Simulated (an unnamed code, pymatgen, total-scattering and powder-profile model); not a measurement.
**Polymorphs of Cd₃Mo by powder diffraction**

Simulated with pymatgen: kinematic powder X-ray diffraction, neutral independent atoms without anomalous dispersion, Lorentz-polarisation factor of an unpolarised beam without monochromator; no thermal factor.

Reference patterns for X-rays of λ = 0.3542 Å (the strongest 22 lines at most, each phase's strongest in the range = 100):

A. Cd3Mo: Pm-3m, a = 4.246 Å, 4 atoms in the cell, 9.40 g/cm³.

| 2θ (°) | d (Å) | I | hkl |
| --- | --- | --- | --- |
| 8.29 | 2.4512 | 100.0 | 111 |
| 9.57 | 2.1228 | 50.8 | 200 |
| 13.55 | 1.5010 | 36.8 | 220 |
| 15.90 | 1.2801 | 44.9 | 311 |
| 16.62 | 1.2256 | 13.0 | 222 |

B. Cd3Mo: I4/mmm, a = 4.179 Å, c = 8.954 Å, 8 atoms in the cell, 9.20 g/cm³.

d 2.466 Å (100, 112), d 2.239 Å (19, 004), d 2.089 Å (32, 200), d 1.527 Å (25, 204), d 1.477 Å (12, 220), d 1.332 Å (17, 116), d 1.267 Å (29, 312), d 1.233 Å (13, 224), d 1.119 Å (2.4, 008)

All phases are invented structures, not known compounds.

Simulated profile: kinematic lines, pseudo-Voigt shape with a Gaussian part from the instrument and a Lorentzian part 0.9λ/(D cos θ) + 4ε tan θ from the sample; no absorption or asymmetry.

The scan: Cu Kα1+Kα2 X-rays, λ = 1.5406 Å (Kα1); 10° to 75° in steps of 0.02°; instrument width H² = U tan²θ + V tan θ + W with U = 0.0144, V = -0.00119, W = 0.00525 deg²; strongest peak 100000 counts, Poisson noise, background 2 % of it at low angle. Picked peaks:

```csv
2θ (°),height
23.485,0.5
36.403,100.0
40.257,18.0
40.355,9.2
43.267,27.6
43.377,14.0
60.572,16.0
60.738,7.9
62.849,6.7
63.024,3.4
70.659,8.7
70.860,4.3
74.858,13.7
```

Some picked peaks are Kα2 partners.

Q: Which form is this?

B (Cd3Mo, I4/mmm): its lines 112 (d = 2.466 Å) at 36.40°, 200 (d = 2.089 Å) at 43.27°, 204 (d = 1.527 Å) at 60.57° and 312 (d = 1.267 Å) at 74.86° stand free of the others.

The sample is form B alone (an ideal sample).

Measured cost of this study's runs, whether or not they are used above (Cd3Mo), all on 4 threads of Arm Neoverse V1, shared host:

| program | run | level | atoms | k-mesh | cutoff | runs | wall time |
| --- | --- | --- | --- | --- | --- | --- | --- |
| pymatgen | X-ray powder pattern | – | – | – | – | 2 | 1.5 to 1.6 s each |
| unnamed code | cell relaxation | PBE | 4 | 6×6×6 | 420 eV | 1 | 5.4 s |
| unnamed code | cell relaxation | PBE | 4 | 9×9×9 | 420 eV | 1 | 21 s |

[Logs are printed without paths, hosts, clocks, repeated set-up lines and the standing remarks that a program may print on its own settings, such as how far it seeks lower states.]

[A formula made up here can match a known compound.]
